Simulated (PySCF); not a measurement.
Gas-phase reaction: GaH₃ + 6 Cl ⇌ GaCl₃ + 3 HCl

Computed with PySCF (xtb for GFN2) and rigid-rotor harmonic-oscillator thermochemistry at 1 bar. † marks an energy on the PBE0/def2-TZVP geometry and frequencies; other levels use their own. CCSD(T) freezes the core. Open shells (unrestricted): Cl (multiplicity 2, electronic degeneracy 6); the rest are closed-shell singlets. GFN2 has no spin-polarisation term. Spin-orbit splitting is ignored; it lowers the true energy and changes the entropy of Cl. Ga: all electrons, no relativistic terms. GaH₃: computed as isolated molecules; such fragments, hydroxides, amides, oligomers or adducts are transient or little studied in the gas. CCSD(T) isn't extrapolated to the basis-set limit; its ΔH°(298 K) is -1458.3 kJ in def2-SVP and -1550.1 kJ in def2-TZVPP. The harmonic model lacks anharmonicity and excited electronic states, which grow with temperature; levels with a mode under 35 cm⁻¹ are left out.

```csv
level,"ΔE electronic, kJ","ΔH°(298 K), kJ","ΔS°(298 K), J/K","ΔG°(2000 K), kJ"
CCSD(T)/def2-TZVPP†,-1561,-1550,-342,-840
GFN2-xTB,-1635,-1626,-338,-921
HF/def2-TZVP†,-1158,-1147,-342,-438
PBE/def2-SVP,-1621,-1611,-340,-905
PBE0/def2-SVP†,-1580,-1569,-342,-860
r2SCAN/def2-TZVP†,-1617,-1606,-342,-897
LDA/def2-TZVP†,-1863,-1853,-342,-1143
ωB97X-V/def2-TZVP†,-1596,-1585,-342,-875
```
ΔH° is lowest at LDA/def2-TZVP† and highest at HF/def2-TZVP†. No reference value is set beside these.
